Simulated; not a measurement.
Input:

Input for the program:
```yaml
crystal:
  periodic: [false, false, false]
  atoms:
    - {symbol: B, position_ang: [-0.00000000, -0.00000000, -0.81583074]}
    - {symbol: N, position_ang: [0.00000000, 0.00000000, 0.38359459]}
    - {symbol: H, position_ang: [0.00000000, 0.00000000, 1.39399155]}
basis:
  gaussian:
    orbitals: aug-cc-pVDZ
total_charge: 1
magnetization: {spin_polarized: false}
correlation: {method: ccsd_t, electrons: outside_noble_gas}
```

Problem. What final total energy does it print?

Solution. -79.47830 Eh (CCSD(T)/aug-cc-pVDZ). The basis has 55 functions.
